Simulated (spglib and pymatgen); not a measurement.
GdAl₃Ni₂ in P6/mmm

Space group P6/mmm (No. 191); a = b = 9.022 Å, c = 4.042 Å, α = β = 90.00°, γ = 120.00°

| atom | site | symmetry | x | y | z |
|---|---|---|---|---|---|
| Gd | 2d | -6m2 | 0.3333 | 0.6667 | 0.5000 |
| Gd | 1a | 6/mmm | 0.0000 | 0.0000 | 0.0000 |
| Al | 3f | mmm | 0.0000 | 0.5000 | 0.0000 |
| Al | 6k | m2m | 0.2971 | 0.2971 | 0.5000 |
| Ni | 6l | mm2 | 0.1807 | 0.3614 | 0.0000 |

List all atoms of the conventional cell.

18 atoms, in fractional coordinates:

```json
[
 {"atom": "Gd", "x": "0.3333", "y": "0.6667", "z": "0.5000"},
 {"atom": "Gd", "x": "0.6667", "y": "0.3333", "z": "0.5000"},
 {"atom": "Gd", "x": "0.0000", "y": "0.0000", "z": "0.0000"},
 {"atom": "Al", "x": "0.0000", "y": "0.5000", "z": "0.0000"},
 {"atom": "Al", "x": "0.5000", "y": "0.0000", "z": "0.0000"},
 {"atom": "Al", "x": "0.5000", "y": "0.5000", "z": "0.0000"},
 {"atom": "Al", "x": "0.0000", "y": "0.2971", "z": "0.5000"},
 {"atom": "Al", "x": "0.0000", "y": "0.7029", "z": "0.5000"},
 {"atom": "Al", "x": "0.2971", "y": "0.0000", "z": "0.5000"},
 {"atom": "Al", "x": "0.2971", "y": "0.2971", "z": "0.5000"},
 {"atom": "Al", "x": "0.7029", "y": "0.0000", "z": "0.5000"},
 {"atom": "Al", "x": "0.7029", "y": "0.7029", "z": "0.5000"},
 {"atom": "Ni", "x": "0.1807", "y": "0.3614", "z": "0.0000"},
 {"atom": "Ni", "x": "0.1807", "y": "0.8193", "z": "0.0000"},
 {"atom": "Ni", "x": "0.3614", "y": "0.1807", "z": "0.0000"},
 {"atom": "Ni", "x": "0.6386", "y": "0.8193", "z": "0.0000"},
 {"atom": "Ni", "x": "0.8193", "y": "0.1807", "z": "0.0000"},
 {"atom": "Ni", "x": "0.8193", "y": "0.6386", "z": "0.0000"}
]
```

The structure is the DFT-relaxed one (GGA, GGA+U or r2SCAN) of Materials Project entry mp-1212604. By spglib and pymatgen, symprec 0.01 Å.
